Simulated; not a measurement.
Molecule: C$_{3}$H$_{5}$O (charge 0, doublet). It need not be the lowest isomer of its formula. SMILES: C=[C]CO
Geometry from a B3LYP-D3(BJ)/def2-TZVP optimisation:
```
C
C 1 1.3061
H 2 1.0850 1 122.61
H 2 1.0932 3 116.11 1 179.73
C 1 1.4707 2 138.10 3 179.65
H 5 1.0918 1 110.62 2 -120.72
H 5 1.1054 6 107.13 1 -117.91
O 5 1.4220 6 105.89 7 -118.34
H 8 0.9639 5 108.16 6 -169.42
```
Charge 0, spin multiplicity 2.

Problem. Give the harmonic wavenumbers at B3LYP-D3(BJ)/def2-TZVP (finite differences of forces, unscaled).

Solution. 110, 275, 291, 410, 586, 880, 914, 930, 1047, 1074, 1210, 1324, 1403, 1423, 1473, 1733, 2898, 3037, 3067, 3158, 3794 cm⁻¹. Zero-point energy 44.4 kcal/mol.

Problem. From these and the geometry, give the ideal-gas thermochemistry at 298.15 K and 1 atm (rigid rotor, harmonic oscillator).

Solution. Point group C1, rotational symmetry number 1. Rotational constants 31.1, 4.306, 4.097 GHz. S(trans) 38.05, S(rot) 23.89, S(vib) 8.37, S(elec, spin only) 1.38, S 71.7 cal/(mol K). H(298) - H(0) 3.83 kcal/mol; G - E(el) 26.8 kcal/mol.
